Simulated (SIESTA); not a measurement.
SIESTA run on Se (P1, 3 atoms in the cell): self-consistent single point.

Method of the run: GGA PBE, numerical atomic orbitals TZP, PseudoDojo PBE standard norm-conserving potentials (rewritten from UPF to PSML) in SIESTA.

The change in words: atoms moved at random. Reference geometry:
```yaml
crystal:
  lattice:
    - [2.21035, -3.82843, 0.00000]
    - [2.21035, 3.82843, 0.00000]
    - [0.00000, 0.00000, 5.00742]
  atoms:
    - { symbol: Se, position: [0.00000, 0.22500, 0.66667] }
    - { symbol: Se, position: [0.77500, 0.77500, 0.00000] }
    - { symbol: Se, position: [0.22500, 0.00000, 0.33333] }
```

Reference input (self-consistent single point, DFT, GGA PBE, numerical atomic orbitals TZP, PseudoDojo PBE standard norm-conserving potentials (rewritten from UPF to PSML)): XC.functional = GGA; XC.authors = PBE; potentials = PseudoDojo PBE standard; PAO.BasisSize = TZP; PAO.EnergyShift = 0.005 Ry; MeshCutoff = 350 Ry; kgrid.MonkhorstPack = 6 6 5; OccupationFunction = FD; ElectronicTemperature = 0.01 eV; MaxSCFIterations = 150; SCF.Mixer.Method = Pulay; SCF.Mixer.Weight = 0.1. This run's input differs from it in these lines:

```diff
@@ -17,5 +17,5 @@
 %block AtomicCoordinatesAndAtomicSpecies
-     0.497327850    0.861397200    3.338280017  1
-     3.426036300   -0.000000000    0.000000000  1
-     0.497327850   -0.861397200    1.669139983  1
+     0.525989407    0.857848244    3.359407974  1
+     3.424153085   -0.013774698   -0.001962909  1
+     0.470549508   -0.844073545    1.649974935  1
 %endblock AtomicCoordinatesAndAtomicSpecies
```

Output (repeated stretches shortened):

```
        iscf     Eharris(eV)        E_KS(eV)     FreeEng(eV)     dDmax    Ef(eV) dHmax(eV)
   scf:    1    -9891.734264    -9893.547460    -9893.547460  0.856750 -3.269809  1.853816
   scf:    2    -9893.707874    -9893.629160    -9893.629160  0.012792 -3.438745  1.547335
   scf:    3    -9893.928297    -9893.816404    -9893.816404  0.071465 -3.485949  0.223838
   scf:    4    -9893.819708    -9893.818490    -9893.818490  0.007282 -3.527989  0.094416
   scf:    5    -9893.818895    -9893.818749    -9893.818749  0.001473 -3.530989  0.070697
   [... 2 lines left out ...]
   scf:    8    -9893.819324    -9893.819329    -9893.819329  0.000328 -3.590310  0.007792
   scf:    9    -9893.819333    -9893.819332    -9893.819332  0.000158 -3.590166  0.001843
   scf:   10    -9893.819332    -9893.819332    -9893.819332  0.000112 -3.590557  0.000177
   scf:   11    -9893.819332    -9893.819332    -9893.819332  0.000011 -3.590600  0.000170
SCF Convergence by DM+H criterion
max |DM_out - DM_in|         :     0.0000110254
max |H_out - H_in|      (eV) :     0.0001699011
SCF cycle converged after 11 iterations

Using DM_out to compute the final energy and forces

siesta: E_KS(eV) =            -9893.8193

siesta: E_KS - E_eggbox =     -9893.8193

siesta: Atomic forces (eV/Ang):
     1    0.683914    1.290655   -0.174049
     2   -1.732025    0.183758   -0.229919
     3    1.048575   -1.472917    0.403911
   Tot    0.000463    0.001496   -0.000057
   Max    1.732025
   Res    0.982203    sqrt( Sum f_i^2 / 3N )
   Max    1.732025    constrained

Stress tensor Voigt[x,y,z,yz,xz,xy] (kbar):      -51.29      -45.67      -97.56        7.62       -8.32        3.96
(Free)E + p*V (eV/cell)    -9890.3897
Target enthalpy (eV/cell)    -9893.8193

   [... lines left out ...]
siesta: FreeEng =     -9893.819332
siesta: Cell volume =         84.747172 Ang**3
siesta:          64.83871766         81.52630035  kBar
   [... lines left out ...]
   3 16.001   1.571  -0.168   0.483   0.900   0.543   1.119  -0.184  -0.007
             -0.162   0.577   0.572   0.520   2.001   2.001   2.001   2.001

              2.001   0.039   0.051   0.041   0.061   0.039

mulliken: Qtot =       48.000

Mulliken Atomic Populations:
Atom #   charge [q] valence [e]  Species
     1    -0.004478   16.004478  Se
     2     0.005161   15.994839  Se
     3    -0.000683   16.000683  Se
 Total    -0.000000
```

The run converged in 11 iterations. Against the reference run the free energy rises by 12.0 meV/atom, the pressure goes from 6.12 to 6.48 GPa, the largest force goes from 1.562 to 1.853 eV/Å and the gap on the mesh goes from 1.275 to 1.210 eV.

The starting cell has typed, rounded lattice constants, without a prior relaxation at this level. Its lattice was rescaled by a random factor within 2.5 % of one. For this run, on top of that: atoms moved at random. Values carry the incompleteness of an atom-centred basis. With a pressure of about 6 GPa the cell is away from its equilibrium volume at this level. Forces in this geometry exceed 1 eV/Å.
